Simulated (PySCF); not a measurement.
Gas-phase reaction: 4 HPO2 + PH2 ⇌ 5 PO + 3 H2O

Method: PySCF energies (xtb for GFN2) plus ideal-gas RRHO corrections (1 bar). † marks an energy on the PBE0/def2-TZVP geometry and frequencies; other levels use their own. CCSD(T) freezes the core. 6-31G* has spherical d functions here. Open shells (unrestricted): PH2 (multiplicity 2), PO (multiplicity 2, electronic degeneracy 4); the rest are closed-shell singlets. GFN2 has no spin-polarisation term. Spin-orbit splitting is ignored; it lowers the true energy and changes the entropy of PO. HPO2, PH2: computed as isolated molecules; such fragments, hydroxides, amides, oligomers or adducts are transient or little studied in the gas. CCSD(T) isn't extrapolated to the basis-set limit; its ΔH°(298 K) is 740.8 kJ in def2-SVP and 821.8 kJ in def2-TZVPP. The harmonic model lacks anharmonicity and excited electronic states, which grow with temperature; levels with a mode under 35 cm⁻¹ are left out. Internal rotation in HPO2 is treated as a harmonic vibration of one conformer, which makes the entropy rough.

ΔH° and ΔS° at 298 K: CCSD(T)/def2-SVP† 741 kJ, 426 J/K; CCSD(T)/def2-TZVPP† 822 kJ, 426 J/K; GFN2-xTB 919 kJ, 423 J/K; HF/6-31G* 729 kJ, 430 J/K; M06-2X/def2-TZVP† 906 kJ, 426 J/K.

Q: With the heat capacities included, give log10 K (1 bar) at 500, 1200, 1400, 1800, 2000 K from CCSD(T)/def2-SVP†, CCSD(T)/def2-TZVPP†, GFN2-xTB, HF/6-31G*, M06-2X/def2-TZVP†.

A: 
```json
[
 {"T (K)": "500", "CCSD(T)/def2-SVP†": "-55.1", "CCSD(T)/def2-TZVPP†": "-63.6", "GFN2-xTB": "-73.9", "HF/6-31G*": "-53.6", "M06-2X/def2-TZVP†": "-72.4"},
 {"T (K)": "1200", "CCSD(T)/def2-SVP†": "-10.3", "CCSD(T)/def2-TZVPP†": "-13.8", "GFN2-xTB": "-18.3", "HF/6-31G*": "-9.4", "M06-2X/def2-TZVP†": "-17.5"},
 {"T (K)": "1400", "CCSD(T)/def2-SVP†": "-5.8", "CCSD(T)/def2-TZVPP†": "-8.8", "GFN2-xTB": "-12.8", "HF/6-31G*": "-5.0", "M06-2X/def2-TZVP†": "-12.0"},
 {"T (K)": "1800", "CCSD(T)/def2-SVP†": "0.1", "CCSD(T)/def2-TZVPP†": "-2.3", "GFN2-xTB": "-5.4", "HF/6-31G*": "0.8", "M06-2X/def2-TZVP†": "-4.7"},
 {"T (K)": "2000", "CCSD(T)/def2-SVP†": "2.1", "CCSD(T)/def2-TZVPP†": "0.0", "GFN2-xTB": "-2.9", "HF/6-31G*": "2.8", "M06-2X/def2-TZVP†": "-2.2"}
]
```
